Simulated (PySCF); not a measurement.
**Computed properties of B(H)(F)(vinyl) (C₂H₄BF), SMILES C=CBF**

B(H)(F)(vinyl) (C2H4BF), SMILES FBC=C. Geometry optimised at B3LYP-D3(BJ)/def2-SVP. Other conformers were not sampled. All values are computed for the isolated molecule unless a solvent is named; none is compared with measurement here.

**Structure.** The optimised structure has Cs symmetry. All 18 harmonic modes at B3LYP-D3(BJ)/def2-SVP (PySCF) are real, so it is a minimum. With heavy atoms numbered as in [BH:1]([F:3])[CH:4]=[CH2:5], the shortest bond between them is B1–F3 at 1.329 Å and the longest B1–C4 at 1.546 Å.

**Vibrations.** The strongest infrared lines (harmonic, unscaled, degenerate partners summed) lie at 1448 cm⁻¹ (175 km/mol, H 67 %, C 16 %, B 15 %), 1359 cm⁻¹ (161 km/mol, B 39 %, H 36 %, C 13 %, F 12 %), 2597 cm⁻¹ (147 km/mol, H 91 %, B 9 %). The softest mode is at 133 cm⁻¹ and the zero-point energy is 36.2 kcal/mol.

**Electronic structure.** M06-2X/def2-TZVPD (PySCF) places the frontier levels at -9.71 and -0.78 eV, a gap of 8.93 eV, and gives a dipole moment of 1.86 D and a mean polarisability of 40.5 bohr³.

**Excitations.** TDDFT-PBE0/def2-SVPD (PySCF) has S1 at 5.47 eV (227 nm, f = 0.001, dark); the most intense of the 10 singlets computed lies at 6.42 eV (f = 0.32). T1 (TDA) is at 3.77 eV. No vertical singlet excitation falls in the visible range (under 3.1 eV).

**NMR.** GIAO shifts at PBE0/pcSseg-1 (PySCF) (non-relativistic, atoms alike by connectivity averaged): ¹³C from 148.3 to 164.9 ppm against TMS; ¹H from 5.5 to 7.3 ppm against TMS; ¹⁹F at -26.8 ppm against CFCl3; ¹¹B at 36.2 ppm against BF3.
